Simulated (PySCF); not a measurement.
Gas-phase reaction: 2 CH3CF3 + 2 C → 3 CH2CF2

Computed with PySCF and rigid-rotor harmonic-oscillator thermochemistry at 1 bar. † marks an energy on the PBE0/def2-TZVP geometry and frequencies; other levels use their own. MP2 and CCSD(T) freeze the core. 6-31G* has spherical d functions here. Open shells (unrestricted): C (multiplicity 3, electronic degeneracy 9); the rest are closed-shell singlets. Spin-orbit splitting is ignored; it lowers the true energy and changes the entropy of C. B3LYP is the form with VWN-RPA correlation. MP2 isn't extrapolated to the basis-set limit; its ΔH°(298 K) is -946.3 kJ in def2-SVP and -980.9 kJ in def2-TZVPP. CCSD(T) isn't extrapolated to the basis-set limit; its ΔH°(298 K) is -908.9 kJ in def2-SVP and -932.5 kJ in def2-TZVPP. The harmonic model lacks anharmonicity and excited electronic states, which grow with temperature; levels with a mode under 35 cm⁻¹ are left out. Internal rotation in CH3CF3 is treated as a harmonic vibration of one conformer, which makes the entropy rough.

ΔH° and ΔS° at 298 K: B3LYP/6-31G* -976 kJ, -93 J/K; CCSD(T)/def2-SVP† -909 kJ, -95 J/K; CCSD(T)/def2-TZVPP† -932 kJ, -95 J/K; MP2/def2-SVP† -946 kJ, -95 J/K; MP2/def2-TZVPP† -981 kJ, -95 J/K; PBE/def2-SVP -1100 kJ, -93 J/K.

Q: With the heat capacities included, give log10 K (1 bar) at 1000, 1200, 1400, 1800, 2000 K from B3LYP/6-31G*, CCSD(T)/def2-SVP†, CCSD(T)/def2-TZVPP†, MP2/def2-SVP†, MP2/def2-TZVPP†, PBE/def2-SVP.

A: 
```
T (K)  B3LYP/6-31G*  CCSD(T)/def2-SVP†  CCSD(T)/def2-TZVPP†  MP2/def2-SVP†  MP2/def2-TZVPP†  PBE/def2-SVP
-----  ------------  -----------------  -------------------  -------------  ---------------  ------------
1000           45.7               42.1                 43.3           44.1             45.9          52.2
1200           37.1               34.1                 35.1           35.7             37.2          42.5
1400           31.0               28.4                 29.2           29.8             31.0          35.6
1800           22.8               20.7                 21.4           21.8             22.8          26.4
2000           19.9               18.0                 18.6           19.0             19.9          23.1
```
